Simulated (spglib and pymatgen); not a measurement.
## Ba$_{2}$YOsO$_{6}$ in Fm-3m

Space group Fm-3m (No. 225); a = b = c = 8.467 Å, α = β = γ = 90.00°

| atom | site | symmetry | x | y | z |
|---|---|---|---|---|---|
| Ba | 8c | -43m | 0.2500 | 0.2500 | 0.2500 |
| Y | 4b | m-3m | 0.5000 | 0.5000 | 0.5000 |
| Os | 4a | m-3m | 0.0000 | 0.0000 | 0.0000 |
| O | 24e | 4m.m | 0.0000 | 0.0000 | 0.2350 |

### Question
How many optical modes are there at Γ, of which symmetry, and which show in IR and Raman spectra?

### Answer
Point group m-3m, 10 atoms in the primitive cell, 30 modes. Γ = A1g + Eg + T1g + 2T2g + 5T1u + T2u. Acoustic: T1u. IR active: 4T1u. Raman active: A1g + Eg + 2T2g. Silent: T1g + T2u. (Labels as in phonopy's character tables, standard setting.)

Structure: Materials Project mp-1078303, relaxed with DFT. Analysis: spglib and pymatgen, 0.01 Å.
